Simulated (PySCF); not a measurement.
Gas-phase reaction: NH3 + 3 SiH2F = HSiNH2 + 3 F + 2 SiH3

Computed with PySCF and rigid-rotor harmonic-oscillator thermochemistry at 1 bar. † marks an energy on the PBE0/def2-TZVP geometry and frequencies; other levels use their own. CCSD(T) freezes the core. Open shells (unrestricted): SiH2F (multiplicity 2), F (multiplicity 2, electronic degeneracy 6), SiH3 (multiplicity 2); the rest are closed-shell singlets. Spin-orbit splitting is ignored; it lowers the true energy and changes the entropy of F. B3LYP is the form with VWN-RPA correlation. SiH2F, HSiNH2: computed as isolated molecules; such fragments, hydroxides, amides, oligomers or adducts are transient or little studied in the gas. CCSD(T) isn't extrapolated to the basis-set limit; its ΔH°(298 K) is 1156.4 kJ in def2-SVP and 1280.2 kJ in def2-TZVPP. The harmonic model lacks anharmonicity and excited electronic states, which grow with temperature; levels with a mode under 35 cm⁻¹ are left out. Internal rotation in HSiNH2 is treated as a harmonic vibration of one conformer, which makes the entropy rough.

ΔH° and ΔS° at 298 K: B3LYP/def2-TZVP† 1299 kJ, 219 J/K; BLYP/def2-TZVP† 1323 kJ, 219 J/K; CCSD(T)/def2-SVP† 1156 kJ, 219 J/K; PBE/def2-SVP 1302 kJ, 218 J/K.

### Question
With the heat capacities included, give log10 K (1 bar) at 500, 800, 1400, 1800, 2500 K from B3LYP/def2-TZVP†, BLYP/def2-TZVP†, CCSD(T)/def2-SVP†, PBE/def2-SVP.

### Answer
```tsv
T (K)	B3LYP/def2-TZVP†	BLYP/def2-TZVP†	CCSD(T)/def2-SVP†	PBE/def2-SVP
500	-124.2	-126.6	-109.2	-124.5
800	-73.0	-74.6	-63.7	-73.2
1400	-36.3	-37.2	-31.0	-36.4
1800	-25.4	-26.1	-21.2	-25.5
2500	-14.7	-15.1	-11.7	-14.8
```
